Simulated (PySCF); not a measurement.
Gas-phase reaction: CH3SiH + 3 SiH4 + C3H4 (allene) ⇌ 4 CH3SiH2

Method: PySCF energies plus ideal-gas RRHO corrections (1 bar). † marks an energy on the PBE0/def2-TZVP geometry and frequencies; other levels use their own. MP2 and CCSD(T) freeze the core. 6-31G* has spherical d functions here. Open shells (unrestricted): CH3SiH2 (multiplicity 2); the rest are closed-shell singlets. CH3SiH, CH3SiH2: computed as isolated molecules; such fragments, hydroxides, amides, oligomers or adducts are transient or little studied in the gas. MP2 isn't extrapolated to the basis-set limit; its ΔH°(298 K) is 41.5 kJ in def2-SVP and 44.9 kJ in def2-TZVPP. CCSD(T) isn't extrapolated to the basis-set limit; its ΔH°(298 K) is 85.3 kJ in def2-SVP and 78.4 kJ in def2-TZVPP. The harmonic model lacks anharmonicity and excited electronic states, which grow with temperature; levels with a mode under 35 cm⁻¹ are left out. Internal rotation in CH3SiH, CH3SiH2 is treated as a harmonic vibration of one conformer, which makes the entropy rough.

| level | ΔE electronic, kJ | ΔH°(298 K), kJ | ΔS°(298 K), J/K | ΔG°(600 K), kJ |
|---|---|---|---|---|
| CCSD(T)/def2-SVP† | 50 | 85 | -46 | 112 |
| CCSD(T)/def2-TZVPP† | 43 | 78 | -46 | 105 |
| HF/6-31G* | -63 | -28 | -44 | -2 |
| MP2/def2-SVP† | 6 | 42 | -46 | 68 |
| PBE0/def2-TZVP | -21 | 14 | -46 | 41 |
| r2SCAN/def2-TZVP† | -36 | -1 | -46 | 26 |
ΔH° is lowest at HF/6-31G* and highest at CCSD(T)/def2-SVP†. No reference value is set beside these.
